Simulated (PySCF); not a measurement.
Al(H)2(iPr) (C3H9Al), SMILES C[CH]([AlH2])C. The structure is a stationary point at PBE-D3(BJ)/def2-SVP.

Computed equilibrium geometry at PBE-D3(BJ)/def2-SVP (PySCF confirms it by a frequency run) as a Z-matrix, and its point group:
point group Cs.
```
C
H 1 1.1212
C 1 1.5384 2 107.30
H 3 1.1098 1 112.48 2 -59.88
H 3 1.1115 4 106.99 1 122.85
H 3 1.1134 4 107.33 5 113.99
C 1 1.5384 2 107.30 3 120.70
H 7 1.1098 1 112.48 2 59.88
H 7 1.1115 8 106.99 1 -122.85
H 7 1.1134 8 107.33 9 -113.99
Al 1 1.9869 2 101.53 3 -119.65
H 11 1.6074 1 120.34 2 -88.50
H 11 1.6074 12 119.26 8 179.27
```
